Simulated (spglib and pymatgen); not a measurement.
Te3As2: a form to analyse

Here is the system:

```
Te3As2
1.0
    7.06654     0.00000     0.00000
    0.00000    16.35334     0.00000
   -2.28524     0.00000    10.55228
Te As
24 16
Direct
  0.00000   0.00000   0.00000
  0.00000   0.50000   0.00000
  0.01020   0.25000   0.00620
  0.98980   0.75000   0.99380
  0.50710   0.12560   0.00580
  0.49290   0.87440   0.99420
  0.49290   0.62560   0.99420
  0.50710   0.37440   0.00580
  0.77400   0.00140   0.32850
  0.22600   0.99860   0.67150
  0.22600   0.50140   0.67150
  0.77400   0.49860   0.32850
  0.78600   0.25000   0.33060
  0.21400   0.75000   0.66940
  0.76330   0.75000   0.33380
  0.23670   0.25000   0.66620
  0.28180   0.12490   0.32960
  0.71820   0.87510   0.67040
  0.71820   0.62490   0.67040
  0.28180   0.37510   0.32960
  0.26210   0.62320   0.33580
  0.73790   0.37680   0.66420
  0.73790   0.12320   0.66420
  0.26210   0.87680   0.33580
  0.61990   0.25000   0.79730
  0.38010   0.75000   0.20270
  0.60290   0.75000   0.82220
  0.39710   0.25000   0.17780
  0.60300   0.99140   0.82970
  0.39700   0.00860   0.17030
  0.39700   0.49140   0.17030
  0.60300   0.50860   0.82970
  0.89690   0.12910   0.17250
  0.10310   0.87090   0.82750
  0.10310   0.62910   0.82750
  0.89690   0.37090   0.17250
  0.88920   0.62130   0.18330
  0.11080   0.37870   0.81670
  0.11080   0.12130   0.81670
  0.88920   0.87870   0.18330
```

Problem. Reduce this cell to its standard setting and name the space group.

Solution. Monoclinic, point group 2/m, Pearson symbol mP40; the primitive cell holds 40 atoms. Sites, in one of the equivalent choices of origin:

Space group P2₁/m (No. 11); a = 7.067 Å, b = 16.353 Å, c = 10.797 Å, α = 90.00°, β = 102.22°, γ = 90.00°

```csv
atom,site,symmetry,x,y,z
Te,2a,-1,0.0000,0.0000,0.0000
Te,2e,m,0.0102,0.2500,0.0062
Te,4f,1,0.5071,0.1256,0.0058
Te,4f,1,0.7740,0.0014,0.3285
Te,2e,m,0.7860,0.2500,0.3306
Te,2e,m,0.2367,0.2500,0.6662
Te,4f,1,0.2818,0.1249,0.3296
Te,4f,1,0.2621,0.6232,0.3358
As,2e,m,0.3801,0.7500,0.2027
As,2e,m,0.3971,0.2500,0.1778
As,4f,1,0.3970,0.0086,0.1703
As,4f,1,0.8969,0.1291,0.1725
As,4f,1,0.1108,0.1213,0.8167
```

Coordinates from mp-1195735 of the Materials Project (computed, not measured). Analysis: spglib and pymatgen, 0.01 Å.
